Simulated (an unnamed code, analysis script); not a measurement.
## MnPt: anisotropy against c/a at fixed volume

How does the magnetocrystalline anisotropy of MnPt follow c/a at fixed volume?

Calculated with the unnamed code; PBE, PAW set soft_1.

## 1. The structure

The structure is tetragonal, space group P4/mmm (No. 123). The conventional cell has a = 2.889 Å, b = 2.889 Å, c = 3.512 Å, α = 90.00°, β = 90.00°, γ = 90.00°. Nearest to Mn lie 8 Pt at 2.69 Å and 4 Mn at 2.89 Å. Nearest to Pt lie 8 Mn at 2.69 Å and 4 Pt at 2.89 Å. Farther neighbours are not listed.

This is the database's cell with c/a scaled by 0.94 at fixed volume.

## 2. The first member, moments along [001]

A collinear run gave the moments typed here. Each cell is then solved with spin–orbit coupling for two directions of the moments, alike in all else.

The input, input.yaml:

```yaml
crystal:
  lattice:
    - [2.888975, 0.0, 0.0]
    - [0.0, 2.888975, 0.0]
    - [0.0, 0.0, 3.512096]
  atoms:
    - { symbol: Mn, position: [0.0, 0.0, 0.0], spin: 3.8, spin_axis: [0.0, 0.0, 1.0] }
    - { symbol: Pt, position: [0.5, 0.5, 0.5], spin: 0.44, spin_axis: [0.0, 0.0, 1.0] }
kpoints:
  mp_grid: { grid: [18, 18, 14] }
hamiltonian:
  xc: pbe
  noncollinear_xc: locally_collinear
  pseudopotentials: { kind: paw_fr, paw: { folder: soft_1 } }
scf:
  occupations: { method: fermi_dirac, width: 0.05 }
  max_iter: 120
  convergence: { dr2_threshold: 1.0e-08 }
  lower_state_search: "off"
basis:
  ecutwfc: 420.0
magnetization:
  noncollinear: true
  spin_orbit: true
output:
  hubbard: { sites: [{ species: Mn, l: d }, { species: Pt, l: d }] }
```

The run is started by

```
$ dft run input.yaml --threads 1 --pin off --max-ram 2048MiB --backend cpu --events-out ev --progress --plain --runs-dir out
```

Numbers of over 12 decimals in the logs are rounded to 6 here.

Log:

```text
Engine: dft, aarch64-unknown-linux-gnu
Pseudopotentials: kind: paw_fr
Pseudopotential: Mn, paw, valence charge 15, recommended cutoff 420 eV (normal), soft_1/Mn.paw
Pseudopotential: Pt, paw, valence charge 18, recommended cutoff 420 eV (normal), soft_1/Pt.paw
Functional definition: PBE
  parameter kappa = 0.804
  parameter beta = 0.066725
  exchange = pbe_x(kappa = kappa, mu = beta*pi^2/3)
  correlation = pbe_c(beta = beta)
Crystal: 2 atoms, lattice volume = 29.313 Å³
Basis set: ecut = 420 eV, 575 PW (Γ)
Bands: 42, of which v1, the nominal top of the filled ones, is band 33 counted from 1 (32 counted from 0)
Symmetry: 8 space group operations + 8 with time reversal
Magnetic group: BNS 123.345 (UNI 1005), of the structure as read, at distance tolerance 3.1e-5 Å
k-points: 440 of 4536 (time reversal used)
Projection manifold: j_resolved (fully-relativistic pseudo-atomic orbitals)
Non-local potential: Mn, projectors of the file, resolved by j, l = 0: 3, l = 1: 4, l = 2: 6, l = 3: 2
Non-local potential: Pt, projectors of the file, resolved by j, l = 0: 3, l = 1: 4, l = 2: 4, l = 3: 2
PAW form: soft (Blöchl's): semilocal exchange-correlation on the pseudo side does not see the compensation charge
PAW one-centre angular grid: Mn, 590 points (default); XC on its mesh's 2633 points in the sphere
PAW one-centre angular grid: Pt, 590 points (default); XC on its mesh's 2885 points in the sphere
Initial density: superposition of atomic densities (chi_scale 0.1, normalization cell)
Starting moments: Σ|m| = 4.24 μB on 2 of 2 sites
Initial wavefunctions: pseudopotential atomic-orbital guess
Functional: x = pbe(κ = 0.804, μ = 0.219515), c = pbe(β = 0.066725)
SCF iter   1: F=—  HF=-16460.504514 eV  |F-HF|=—  |Δ(HF+E_count)|=         —  Δρ=2.14e-1  dr2=2.02e1  dr2_m=6.31e-1  ethr=3.10e-3  |M|=3.23e0 ∫|m|=3.26e0 μB  |m|>n=0.0e0 m-floor=0.0e0 τ_xc=3.4e-48  β_m=0.30  ⟨swp⟩=7.7  Hψ=86623  notcnv=0  defer=42
preconditioner: auto → none  [metal: Δε(μ)=0.001 eV  Ē_g=6.316 eV  σ=0.050 eV  W_gap=0.01  n_scr=6 (ndim 8)  ℏωp=28.3 eV  f_vac=0.000  D(μ)=3.14/eV (n_scr^D=40)  sad-step TF]
SCF iter   2: F=—  HF=-16459.056676 eV  |F-HF|=—  |Δ(HF+E_count)|=    1.45e0  Δρ=7.38e-2  dr2=1.16e0  dr2_m=6.40e-2  ethr=3.10e-3  |M|=3.90e0 ∫|m|=3.92e0 μB  |m|>n=0.0e0 m-floor=0.0e0 τ_xc=2.6e-19  β_m=0.30  ⟨swp⟩=3.0  Hψ=38729  notcnv=0  defer=587
SCF iter   3: F=—  HF=-16458.843911 eV  |F-HF|=—  |Δ(HF+E_count)|=   2.13e-1  Δρ=3.49e-2  dr2=6.57e-2  dr2_m=8.21e-2  ethr=3.10e-3  |M|=4.07e0 ∫|m|=4.10e0 μB  |m|>n=0.0e0 m-floor=0.0e0 τ_xc=3.6e-19  β_m=0.30  ⟨swp⟩=2.1  Hψ=33673  notcnv=0  defer=725
[...]
SCF iter  21: F=—  HF=-16458.982657 eV  |F-HF|=—  |Δ(HF+E_count)|=   1.36e-5  Δρ=3.31e-5  dr2=1.58e-9  dr2_m=1.02e-7  ethr=4.13e-12  |M|=4.27e0 ∫|m|=4.35e0 μB  |m|>n=0.0e0 m-floor=0.0e0 τ_xc=1.0e-18  β_m=0.37  ⟨swp⟩=6.3  Hψ=71046  notcnv=0  recentre
SCF iter  22: F=-16458.982684 eV  HF=-16458.982671 eV  |F-HF|=1.32e-5  |Δ(HF+E_count)|=   1.37e-5  Δρ=5.17e-6  dr2=2.03e-10  dr2_m=3.89e-9  ethr=4.13e-12  |M|=4.27e0 ∫|m|=4.35e0 μB  |m|>n=0.0e0 m-floor=0.0e0 τ_xc=1.0e-18  ⟨swp⟩=6.2  Hψ=70865  notcnv=0
SCF 1 converged in 22 iterations: F = -16458.982684 eV  dr2 = 2.03e-10
[...]
SCF converged after 22 iterations
Stability not checked: this state was not tested for a lower state beside it, because this non-collinear magnet's GGA is evaluated by the locally collinear projection, under which the energy is not smooth in the magnetisation (locally_collinear_gga; see scf.lower_state_search)
Magnetization: |M| = 4.2731 μB,  M = (-0.0000, -0.0000, +4.2731) μB
Absolute magnetization: 4.3500 μB (∫|m|, with the PAW one-centre terms)
  site 0: m = (-0.0000, -0.0000, +3.7594) μB, |m| = 3.7594 μB  (R = 1.11 Å)
  site 1: m = (+0.0000, +0.0000, +0.4122) μB, |m| = 0.4122 μB  (R = 1.11 Å)
Free energy (F): -16458.982684 eV
Harris-Foulkes:  -16458.982671 eV  (|F-HF|=1.32e-5)
Internal energy: -16458.973666 eV  (E = F + TS)
E sigma→0 (E₀):  -16458.978175 eV
Entropy (-TS):   -0.009018 eV (-4.509 meV/atom)
Fermi energy:    19.505611 eV
--- Per-component energies (eV) ---
  E_band       = -377.571798
  E_kinetic    = 897.451157
  E_local      = -3531.880365  (includes V_loc(G=0)·N_el)
  E_nonlocal   = 674.313963
  E_hartree    = 1329.886198
  E_xc         = -335.791453
  E_vxc        = -403.712451  (∫ρ·V_xc dr)
  E_paw        = -10845.964526  (= ΣΔE_a)
  E_vpaw       = -673.517636  (= ΣTr[D̂ρ^β])
  E_aug_tail   = 0.000976  (compensation charges beyond the density's cutoff)
  E_ewald      = -4646.989616
  E_smearing   = -0.009018  (= −TS)
  E_closure    = 0.000000  (closes the sum)
  Σ components = -16458.982684   (vs F -16458.982684, Δ=0.00e0)
--- Band table (eV; the first three rows and the last of 440) ---
  k-point 0: bands = [... 29 lower, 18.2633, 19.0187, 19.1070, 19.5078, 20.2261, 21.2788, 21.9510, 21.9912, ... 5 higher]
  k-point 1: bands = [... 29 lower, 18.2444, 18.9939, 19.0255, 19.4311, 20.1799, 21.2360, 21.8911, 21.9332, ... 5 higher]
  k-point 2: bands = [... 29 lower, 18.1882, 18.7991, 18.9213, 19.2198, 20.0498, 21.0669, 21.5451, 21.8630, ... 5 higher]
  k-point 439: bands = [... 29 lower, 18.3032, 18.3861, 18.7890, 19.1493, 19.6169, 21.7007, 22.4340, 25.3076, ... 5 higher]
--- Occupation matrices: 2 shells (Löwdin-built; ε = 2.00e-2, provisional) ---
  Mn0 d_3D: site group D4h (4/mmm)
  Mn0 d_3D spinor Tr n = 5.6107  λ = 0.092 0.101 0.206 0.211 0.227 0.927 0.934 0.950 0.976 0.986  [2× z2 0.50 E1/2g(0.50) | 3× xz 0.33 E3/2g(0.67) | 3× xz 0.33 E3/2g(0.67) | 2× z2 0.50 E1/2g(0.50)]
  Pt1 d_5D: site group D4h (4/mmm)
  Pt1 d_5D spinor Tr n = 9.0300  λ = 0.763 0.834 0.871 0.889 0.913 0.926 0.942 0.957 0.967 0.970  [x2-y2 0.94 E3/2g(1.00) | z2 0.89 E1/2g(1.00) | 2× xz 0.47 E1/2g(0.50) | 6× xy 0.33 E3/2g(0.67)]
  Tr n, λ and their labels are of the run-group-symmetrised matrices; stabiliser: 16 of 32 elements of G0×{1,Θ} (closed), max defect 3.5e-15 at τ = 4.2e-3
```

Elapsed: 6.4 min, on 1 thread of Arm Neoverse V1, shared host; peak memory 1.1 GiB.

The column dr2 measures how far the density is from self-consistency, as an energy; F and HF (Harris–Foulkes) agree once it is small.

## 3. The first member, moments along [100]

input.yaml, the sections that differ from step 2:

```yaml
crystal:
  lattice:
    - [2.888975, 0.0, 0.0]
    - [0.0, 2.888975, 0.0]
    - [0.0, 0.0, 3.512096]
  atoms:
    - { symbol: Mn, position: [0.0, 0.0, 0.0], spin: 3.8, spin_axis: [1.0, 0.0, 0.0] }
    - { symbol: Pt, position: [0.5, 0.5, 0.5], spin: 0.44, spin_axis: [1.0, 0.0, 0.0] }
# kpoints, hamiltonian, scf, basis, magnetization, output: as in step 2
```

Log:

```text
[...]
Crystal: 2 atoms, lattice volume = 29.313 Å³
Basis set: ecut = 420 eV, 575 PW (Γ)
Bands: 42, of which v1, the nominal top of the filled ones, is band 33 counted from 1 (32 counted from 0)
Symmetry: 4 space group operations + 4 with time reversal
[...]
k-points: 800 of 4536 (time reversal used)
Projection manifold: j_resolved (fully-relativistic pseudo-atomic orbitals)
[...]
k-point 799: bands = [... 29 lower, 18.3626, 18.5580, 18.6265, 19.1512, 19.6228, 21.6996, 22.4325, 25.5835, ... 5 higher]
--- Occupation matrices: 2 shells (Löwdin-built; ε = 2.00e-2, provisional) ---
  Mn0 d_3D: site group D4h (4/mmm)
  Mn0 d_3D spinor Tr n = 5.6099  λ = 0.091 0.101 0.203 0.219 0.221 0.930 0.931 0.951 0.976 0.986  [2× z2 0.50 E1/2g(0.50) | 3× xy 0.33 E3/2g(0.67) | 3× xz 0.33 E3/2g(0.67) | 2× x2-y2 0.50 E3/2g(0.50)]
  Pt1 d_5D: site group D4h (4/mmm)
[...]
[key lines of the parts left out:]
SCF converged after 32 iterations
Magnetization: |M| = 4.2767 μB,  M = (+4.2767, +0.0000, +0.0000) μB
Free energy (F): -16458.979358 eV
Fermi energy:    19.504857 eV
```

Elapsed: 19 min, on 1 thread; peak memory 1.7 GiB.

The energy lies 3.33 meV above that of the step before.

## 4. The series

The other members take other factors on c/a at fixed volume, with fractional positions and mesh kept. ΔE = E([100]) − E([001]), so ΔE > 0 favours [001]; 1 meV/Å³ is 160.2 MJ/m³.

```tsv
factor on c/a	mesh	ΔE (meV a cell)	K (MJ/m³)	ΔE at zero smearing (meV)	net spin moment (μB)	d orbital moment of the cell, first less second direction (μB)
0.94	18×18×14	3.33	18.2	3.58	4.27	0.0232
0.97	18×18×14	4.21	23.0	4.58	4.20	0.0233
1	18×18×14	4.74	25.9	5.21	4.12	0.0193
1.03	18×18×14	4.97	27.2	5.43	4.06	0.0153
1.06	18×18×14	4.94	27.0	5.36	4.01	0.0130
1.1	18×18×14	4.51	24.6	4.89	3.95	0.0107
```

ΔE is a difference of free energies at a smearing of 0.05 eV.

## 5. Summary of results

| Quantity | Value |
| --- | --- |
| ΔE at 0.94 | 3.33 meV |
| ΔE at 1.1 | 4.51 meV |
| most positive ΔE | 4.97 meV at 1.03 |

In words: ΔE runs from 3.33 to 4.97 meV a cell; no line is fitted. The spin–orbit part favours [001] throughout. In some runs the magnetisation had not met its own threshold when the density had. Each point stands on one mesh, whose error is not tested. Magnetic dipole terms are not included. Only parallel order was typed, so where the real system orders otherwise this state is hypothetical. The atoms were not relaxed. In doubt: the program's search for lower states was switched off, so that the typed alignment is kept; lower states may exist.

[Logs and program files are shortened in this print: banners, set-up blocks, solver, clock and traceback lines can be left out without a mark of their own.]

[Logs are printed without paths, hosts, clocks, repeated set-up lines and the standing remarks that a program may print on its own settings, such as how far it seeks lower states.]

[Hosts, paths, dates, database ids (printed as entryN), source tags and the programs' standing remarks are cut or masked in the printed files.]
